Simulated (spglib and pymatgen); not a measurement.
```cif
data_Bi8Cs8Mn4S20
_chemical_formula_sum 'Cs8 Mn4 Bi8 S20'
_space_group_name_H-M_alt 'Pnma'
_space_group_IT_number 62
_space_group_name_Hall '-P 2ac 2n'
_cell_length_a 16.04103
_cell_length_b 4.19043
_cell_length_c 18.47209
_cell_angle_alpha 90.000
_cell_angle_beta 90.000
_cell_angle_gamma 90.000
loop_
_space_group_symop_operation_xyz
  'x, y, z'
  '-x, -y, -z'
  '-x+1/2, -y, z+1/2'
  'x+1/2, y, -z+1/2'
  'x+1/2, -y+1/2, -z+1/2'
  '-x+1/2, y+1/2, z+1/2'
  '-x, y+1/2, -z'
  'x, -y+1/2, z'
loop_
_atom_site_label
_atom_site_type_symbol
_atom_site_symmetry_multiplicity
_atom_site_Wyckoff_symbol
_atom_site_fract_x
_atom_site_fract_y
_atom_site_fract_z
_atom_site_occupancy
Cs1 Cs 4 c 0.00730 0.25000 0.62360 1
Cs2 Cs 4 c 0.46280 0.25000 0.38320 1
Mn1 Mn 4 c 0.20830 0.25000 0.35440 1
Bi1 Bi 4 c 0.25190 0.25000 0.01650 1
Bi2 Bi 4 c 0.20860 0.75000 0.19780 1
S1 S 4 c 0.10860 0.25000 0.25640 1
S2 S 4 c 0.13600 0.75000 0.06120 1
S3 S 4 c 0.21240 0.25000 0.84380 1
S4 S 4 c 0.31720 0.25000 0.14860 1
S5 S 4 c 0.14140 0.25000 0.47070 1
```

**Question.** List the strongest reflections for Cu Kα radiation (λ = 1.54184 Å).

**Answer.** Simulated powder pattern, Cu Kα, λ = 1.54184 Å (kinematic, ideal powder, no thermal factors, no anomalous dispersion; the 30 strongest lines at most, above 1 %, up to 2θ = 90°):

| 2θ (°) | d (Å) | I/Imax (%) | hkl |
|---|---|---|---|
| 11.03 | 8.021 | 70 | (200) |
| 11.05 | 8.004 | 18 | (102) |
| 12.03 | 7.357 | 16 | (201) |
| 19.18 | 4.627 | 13 | (302) |
| 22.17 | 4.010 | 52 | (400) |
| 22.21 | 4.002 | 74 | (204) |
| 22.69 | 3.919 | 25 | (401) |
| 23.97 | 3.712 | 21 | (112) |
| 26.32 | 3.386 | 74 | (113) |
| 27.47 | 3.247 | 40 | (311) |
| 28.06 | 3.180 | 20 | (213) |
| 28.74 | 3.106 | 100 | (312) |
| 29.54 | 3.023 | 29 | (106) |
| 30.75 | 2.907 | 33 | (313) |
| 31.12 | 2.874 | 28 | (206) |
| 36.65 | 2.452 | 27 | (116) |
| 38.24 | 2.354 | 36 | (513) |
| 38.93 | 2.314 | 15 | (604) |
| 40.44 | 2.231 | 16 | (514) |
| 40.80 | 2.212 | 19 | (117) |
| 43.14 | 2.097 | 12 | (515) |
| 43.18 | 2.095 | 34 | (020) |
| 43.94 | 2.061 | 13 | (317) |
| 45.37 | 1.999 | 16 | (711) |
| 46.21 | 1.965 | 12 | (712) |
| 49.06 | 1.857 | 13 | (420) |
| 49.08 | 1.856 | 19 | (224) |
| 49.44 | 1.843 | 22 | (019)+(714) |
| 50.83 | 1.796 | 21 | (219) |
| 61.90 | 1.499 | 12 | (915) |

Coordinates from mp-556529 of the Materials Project (computed, not measured). Worked out with spglib and pymatgen to 0.01 Å.
